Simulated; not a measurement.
Reaction: C2H2BrF ((Z)-1-bromo-2-fluoroethene, SMILES C(=C/Br)/F) → C2H2F (SMILES F/C=[C]/[H], doublet) + Br (doublet) (the Br-C bond breaks)
Each species at its own B3LYP-D3(BJ)/def2-TZVP minimum.

Total energies in hartree. Radicals and triplets start from unrestricted determinants; spin-orbit coupling is neglected. Cores are frozen in correlated methods (noble-gas shells, and filled d and f shells in the p block). No relativity. Spin-orbit terms, left out, reach several kcal/mol for Br and I, and more for heavier atoms. The UHF reference of C2H2F ([H]/[C]=C/F, doublet) is spin-contaminated (<S^2> up to 0.18 over the pure value in the sets run).

| species | HF/cc-pVTZ | CCSD(T)/cc-pVTZ | HF/cc-pVQZ | CCSD(T)/cc-pVQZ | CCSD(T)/cc-pVDZ | CCSDT(Q)/cc-pVDZ |
|---|---|---|---|---|---|---|
| 1: C2H2BrF ((Z)-1-bromo-2-fluoroethene, SMILES C(=C/Br)/F) | -2748.82820 | -2749.61333 | -2748.84454 | -2749.68933 | -2749.30285 | -2749.30511 |
| 2: C2H2F (SMILES [H]/[C]=C/F, doublet) | -176.30333 | -176.87773 | -176.31690 | -176.93147 | -176.70070 | -176.70310 |
| 3: Br (doublet) | -2572.44509 | -2572.60263 | -2572.44802 | -2572.62195 | -2572.47590 | -2572.47619 |

Question: Work out the bond dissociation energy (electronic) in kJ/mol: take Hartree-Fock from cc-pVQZ, extrapolate the CCSD(T) correlation energy as X^-3 (X = 3, 4), and add CCSDT(Q) - CCSD(T) in cc-pVDZ. 1 hartree = 2625.5 kJ/mol.

Answer: 
Species 1: correlation (64·(-0.84479) - 27·(-0.78513))/37 = -0.88833; step -0.00226; E1 = -2748.84454 + (-0.88833) + (-0.00226) = -2749.73513
Species 2: correlation (64·(-0.61457) - 27·(-0.57440))/37 = -0.64388; step -0.00240; E2 = -176.31690 + (-0.64388) + (-0.00240) = -176.96318
Species 3: correlation (64·(-0.17393) - 27·(-0.15754))/37 = -0.18589; step -0.00029; E3 = -2572.44802 + (-0.18589) + (-0.00029) = -2572.63420
-1·E1 +1·E2 +1·E3 = 0.13775 hartree = 361.7 kJ/mol.
